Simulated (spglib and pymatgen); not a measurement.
NaCaAsO4 in Pnma

Space group Pnma (No. 62); a = 11.6332 Å, b = 6.7476 Å, c = 5.3176 Å, α = 90.00°, β = 90.00°, γ = 90.00°

```tsv
atom	site	symmetry	x	y	z
Na	4b	-1	0.0000	0.0000	0.5000
Ca	4c	.m.	0.2806	0.2500	0.4943
As	4c	.m.	0.0980	0.2500	0.9322
O	4c	.m.	0.0399	0.7500	0.1852
O	4c	.m.	0.1044	0.2500	0.2541
O	8d	1	0.1685	0.0502	0.7949
```

Question: Expand the sites to the full conventional cell.

Answer: 28 atoms, in fractional coordinates:

```tsv
atom	x	y	z
Na	0.0000	0.0000	0.5000
Na	0.0000	0.5000	0.5000
Na	0.5000	0.0000	0.0000
Na	0.5000	0.5000	0.0000
Ca	0.2194	0.7500	0.9943
Ca	0.2806	0.2500	0.4943
Ca	0.7194	0.7500	0.5057
Ca	0.7806	0.2500	0.0057
As	0.0980	0.2500	0.9322
As	0.4020	0.7500	0.4322
As	0.5980	0.2500	0.5678
As	0.9020	0.7500	0.0678
O	0.0399	0.7500	0.1852
O	0.4601	0.2500	0.6852
O	0.5399	0.7500	0.3148
O	0.9601	0.2500	0.8148
O	0.1044	0.2500	0.2541
O	0.3956	0.7500	0.7541
O	0.6044	0.2500	0.2459
O	0.8956	0.7500	0.7459
O	0.1685	0.0502	0.7949
O	0.1685	0.4498	0.7949
O	0.3315	0.5502	0.2949
O	0.3315	0.9498	0.2949
O	0.6685	0.0502	0.7051
O	0.6685	0.4498	0.7051
O	0.8315	0.5502	0.2051
O	0.8315	0.9498	0.2051
```

Coordinates from mp-1193109 of the Materials Project (computed, not measured). By spglib and pymatgen, symprec 0.01 Å.
